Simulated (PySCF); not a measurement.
Gas-phase reaction: GaH + 3 HBr + 2 GaCl → 2 GaH2Cl + GaBr3

Energies from PySCF, thermal terms from the rigid-rotor harmonic-oscillator model, ideal gas at 1 bar. † marks an energy on the PBE0/def2-TZVP geometry and frequencies; other levels use their own. CCSD(T) freezes the core. 6-31G* has spherical d functions here. All species are closed-shell singlets. B3LYP is the form with VWN-RPA correlation. Br, Ga: all electrons, no relativistic terms. GaH, GaH2Cl: computed as isolated molecules; such fragments, hydroxides, amides, oligomers or adducts are transient or little studied in the gas. CCSD(T) isn't extrapolated to the basis-set limit; its ΔH°(298 K) is -427.1 kJ in def2-SVP and -442.8 kJ in def2-TZVPP. The harmonic model lacks anharmonicity and excited electronic states, which grow with temperature; levels with a mode under 35 cm⁻¹ are left out. Soft modes under 120 cm⁻¹ make the harmonic entropy rough for GaBr3.

ΔH° and ΔS° at 298 K: B3LYP/6-31G* -340 kJ, -385 J/K; CCSD(T)/def2-TZVPP† -443 kJ, -386 J/K; HF/def2-TZVP† -423 kJ, -386 J/K; PBE/def2-SVP -392 kJ, -384 J/K.

Q: With the heat capacities included, give log10 K (1 bar) at 500, 600, 1200, 1400, 2500 K from B3LYP/6-31G*, CCSD(T)/def2-TZVPP†, HF/def2-TZVP†, PBE/def2-SVP.

A: 
```json
[
 {"T (K)": "500", "B3LYP/6-31G*": "15.4", "CCSD(T)/def2-TZVPP†": "26.1", "HF/def2-TZVP†": "24.0", "PBE/def2-SVP": "20.9"},
 {"T (K)": "600", "B3LYP/6-31G*": "9.5", "CCSD(T)/def2-TZVPP†": "18.4", "HF/def2-TZVP†": "16.7", "PBE/def2-SVP": "14.1"},
 {"T (K)": "1200", "B3LYP/6-31G*": "-4.9", "CCSD(T)/def2-TZVPP†": "-0.6", "HF/def2-TZVP†": "-1.4", "PBE/def2-SVP": "-2.6"},
 {"T (K)": "1400", "B3LYP/6-31G*": "-6.9", "CCSD(T)/def2-TZVPP†": "-3.2", "HF/def2-TZVP†": "-3.9", "PBE/def2-SVP": "-4.9"},
 {"T (K)": "2500", "B3LYP/6-31G*": "-12.0", "CCSD(T)/def2-TZVPP†": "-9.9", "HF/def2-TZVP†": "-10.3", "PBE/def2-SVP": "-10.8"}
]
```
